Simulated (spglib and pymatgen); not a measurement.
Space group R-3m, hexagonal axes (No. 166); a = b = 3.4948 Å, c = 29.7355 Å, α = β = 90.00°, γ = 120.00°

| atom | site | symmetry | x | y | z |
|---|---|---|---|---|---|
| Sc | 6c | 3m | 0.0000 | 0.0000 | 0.2092 |
| Cl | 6c | 3m | 0.0000 | 0.0000 | 0.4025 |

### Question
Do the factor-group analysis of the Γ-point phonons.

### Answer
Point group -3m, 4 atoms in the primitive cell, 12 modes. Γ = 2A1g + 2Eg + 2A2u + 2Eu. Acoustic: A2u + Eu. IR active: A2u + Eu. Raman active: 2A1g + 2Eg. Silent: none. (Labels as in phonopy's character tables, standard setting.)

### Question
Can this crystal be polar, piezoelectric or chiral, and how many independent tensor components has it?

### Answer
- Point group: -3m
- Centre of inversion: yes
- Chiral (Sohncke) group: no
- Spontaneous polarisation: forbidden
- Dielectric tensor: 2 independent; non-zero ε11, ε22, ε33
- Piezoelectric tensor: all zero
- Elastic tensor: 6 independent; non-zero C11, C12, C13, C14, C22, C23, C24, C33, C44, C55, C56, C66

(Cartesian frame: a along x, b in the xy plane; Voigt indices.)

Coordinates from mp-27507 of the Materials Project (computed, not measured). Worked out with spglib and pymatgen to 0.01 Å.
